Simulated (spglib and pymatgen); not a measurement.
GeSe$_{2}$ in I-42d

Space group I-42d (No. 122); a = b = 5.937 Å, c = 9.571 Å, α = β = γ = 90.00°

```json
[
 {"atom": "Ge", "site": "4a", "symmetry": "-4..", "x": "0.0000", "y": "0.0000", "z": "0.0000"},
 {"atom": "Se", "site": "8d", "symmetry": ".2.", "x": "0.2500", "y": "0.2620", "z": "0.3750"}
]
```

### Question
List all atoms of the conventional cell.

### Answer
12 atoms, in fractional coordinates:

| atom | x | y | z |
|---|---|---|---|
| Ge | 0.0000 | 0.0000 | 0.0000 |
| Ge | 0.0000 | 0.5000 | 0.2500 |
| Ge | 0.5000 | 0.0000 | 0.7500 |
| Ge | 0.5000 | 0.5000 | 0.5000 |
| Se | 0.2380 | 0.7500 | 0.1250 |
| Se | 0.2500 | 0.2380 | 0.8750 |
| Se | 0.2500 | 0.2620 | 0.3750 |
| Se | 0.2620 | 0.7500 | 0.6250 |
| Se | 0.7380 | 0.2500 | 0.6250 |
| Se | 0.7500 | 0.7380 | 0.3750 |
| Se | 0.7500 | 0.7620 | 0.8750 |
| Se | 0.7620 | 0.2500 | 0.1250 |

Structure: Materials Project mp-10074, relaxed with DFT. Analysis: spglib and pymatgen, 0.01 Å.
